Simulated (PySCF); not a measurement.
Gas-phase reaction: SnH₂ + I₂ = SnI₂ + H₂

Method: PySCF energies plus ideal-gas RRHO corrections (1 bar). † marks an energy on the PBE0/def2-TZVP geometry and frequencies; other levels use their own. MP2 and CCSD(T) freeze the core. All species are closed-shell singlets. I, Sn: scalar-relativistic def2 core potential, no spin-orbit coupling. SnH₂: computed as isolated molecules; such fragments, hydroxides, amides, oligomers or adducts are transient or little studied in the gas. MP2 isn't extrapolated to the basis-set limit; its ΔH°(298 K) is -328.3 kJ in def2-SVP and -338.3 kJ in def2-TZVPP. CCSD(T) isn't extrapolated to the basis-set limit; its ΔH°(298 K) is -304.3 kJ in def2-SVP and -304.0 kJ in def2-TZVPP. The harmonic model lacks anharmonicity and excited electronic states, which grow with temperature; levels with a mode under 35 cm⁻¹ are left out. Soft modes under 120 cm⁻¹ make the harmonic entropy rough for SnI₂.

```
level                ΔE electronic, kJ  ΔH°(298 K), kJ  ΔS°(298 K), J/K  ΔG°(1200 K), kJ
-------------------  -----------------  --------------  ---------------  ---------------
CCSD(T)/def2-SVP†                 -310            -304              -14             -293
CCSD(T)/def2-TZVPP†               -310            -304              -14             -293
M06-2X/def2-TZVP†                 -335            -330              -14             -319
MP2/def2-SVP†                     -334            -328              -14             -317
PBE0/def2-QZVP†                   -314            -308              -14             -297
PBE0/def2-TZVP                    -316            -310              -14             -299
r2SCAN/def2-TZVP†                 -331            -325              -14             -314
ωB97M-V/def2-TZVP†                -306            -301              -14             -290
ωB97X-V/def2-TZVP†                -305            -299              -14             -288
```
ΔH° is lowest at M06-2X/def2-TZVP† and highest at ωB97X-V/def2-TZVP†. No reference value is set beside these.
